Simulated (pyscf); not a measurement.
Structures and frequencies: ωB97X-D3(BJ)/def2-SVP in PySCF.

Task: What are the homolytic bond dissociation enthalpies (298 K) of Cl–NbH(Cl)(Cl)–Cl at ωB97M-D3(BJ)/def2-TZVP, weakest first?

Result: H–Nb to [Cl–Nb(Cl)(Cl)–Cl]• + H•: 42.6 kcal/mol; Cl–Nb to Cl• + [Cl–NbH(Cl)–Cl]•: 74.7 kcal/mol. Ring and multiple bonds, and those that leave no two simple radicals, are not listed. The radicals are drawn with the spin at the cut bond; how far it spreads was not checked. Left out: the spin-orbit lowering of Cl. Open-shell species with a d-block atom are single-reference here; other states, and whether the spin sits on metal or ligand, were not checked. Elements past Kr carry the def2 core potentials, without spin-orbit coupling.
